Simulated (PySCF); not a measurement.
Gas-phase reaction: H3SiNH2 + N = NH2 + H2SiNH

Energies from PySCF, thermal terms from the rigid-rotor harmonic-oscillator model, ideal gas at 1 bar. † marks an energy on the PBE0/def2-TZVP geometry and frequencies; other levels use their own. MP2 freezes the core. 6-31G* has spherical d functions here. Open shells (unrestricted): N (multiplicity 4), NH2 (multiplicity 2); the rest are closed-shell singlets. B3LYP is the form with VWN-RPA correlation. H3SiNH2, H2SiNH: computed as isolated molecules; such fragments, hydroxides, amides, oligomers or adducts are transient or little studied in the gas. MP2 isn't extrapolated to the basis-set limit.

```csv
level,"ΔH°(298 K), kJ"
B3LYP/6-31G*,…
HF/6-31G*,157
HF/def2-TZVP†,134
MP2/def2-TZVPP†,…
PBE/def2-SVP,-112
PBE/def2-TZVP†,-124
PBE0/def2-SVP†,-62
PBE0/def2-TZVP,-77
LDA/def2-TZVP†,…
ωB97X-V/def2-TZVP†,…
```

Problem. Complete the blanks.

Solution. 
- B3LYP/6-31G*, ΔH°(298 K), kJ: -71
- MP2/def2-TZVPP†, ΔH°(298 K), kJ: -60
- LDA/def2-TZVP†, ΔH°(298 K), kJ: -137
- ωB97X-V/def2-TZVP†, ΔH°(298 K), kJ: -66
